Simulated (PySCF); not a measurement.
Gas-phase reaction: 2 CCl₃ + CH₃ ⇌ 3 CHCl₂

Method: PySCF energies plus ideal-gas RRHO corrections (1 bar). † marks an energy on the PBE0/def2-TZVP geometry and frequencies; other levels use their own. MP2 and CCSD(T) freeze the core. Open shells (unrestricted): CCl₃ (multiplicity 2), CH₃ (multiplicity 2), CHCl₂ (multiplicity 2). B3LYP is the form with VWN-RPA correlation. CHCl₂: computed as isolated molecules; such fragments, hydroxides, amides, oligomers or adducts are transient or little studied in the gas. MP2 isn't extrapolated to the basis-set limit; its ΔH°(298 K) is -8.3 kJ in def2-SVP and -15.5 kJ in def2-TZVPP. CCSD(T) isn't extrapolated to the basis-set limit; its ΔH°(298 K) is -16.8 kJ in def2-SVP and -25.8 kJ in def2-TZVPP. The harmonic model lacks anharmonicity and excited electronic states, which grow with temperature; levels with a mode under 35 cm⁻¹ are left out.

| level | ΔE electronic, kJ | ΔH°(298 K), kJ | ΔS°(298 K), J/K | ΔG°(1400 K), kJ |
|---|---|---|---|---|
| B3LYP/def2-TZVP† | -39 | -34 | 47 | -94 |
| BLYP/def2-TZVP† | -38 | -34 | 47 | -94 |
| CCSD(T)/def2-SVP† | -21 | -17 | 47 | -77 |
| CCSD(T)/def2-TZVPP† | -30 | -26 | 47 | -86 |
| HF/def2-TZVP† | -39 | -34 | 47 | -94 |
| MP2/def2-SVP† | -13 | -8 | 47 | -68 |
| PBE/def2-SVP | -32 | -27 | 46 | -85 |
| PBE0/def2-QZVP† | -39 | -34 | 47 | -94 |
| ωB97M-V/def2-TZVP† | -32 | -27 | 47 | -87 |
ΔH° is lowest at B3LYP/def2-TZVP† and highest at MP2/def2-SVP†. No reference value is set beside these.
